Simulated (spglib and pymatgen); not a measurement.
MgH2SeO5: monoclinic, a = 7.0391 Å, b = 8.2414 Å, c = 7.7828 Å, α = 90.00°, β = 116.16°, γ = 90.00°.

### Question
Compute d for (321) and (230) and their interplanar angle.

### Answer
d(321) = 1.656 Å, d(230) = 2.073 Å, angle between normals 27.4°; both lie in the zone [-3 2 5].

### Question
Give the spacings of the planes (132) and (231) and the angle between them.

### Answer
d(132) = 1.891 Å, d(231) = 1.847 Å, angle between normals 17.1°; both lie in the zone [-1 1 -1].

### Question
Compute d for (123) and (2 0 -1) and their interplanar angle.

### Answer
d(123) = 1.745 Å, d(2 0 -1) = 3.519 Å, angle between normals 76.3°; both lie in the zone [-2 7 -4].

Structure: Materials Project mp-23966, relaxed with DFT. Analysis: spglib and pymatgen, 0.01 Å.
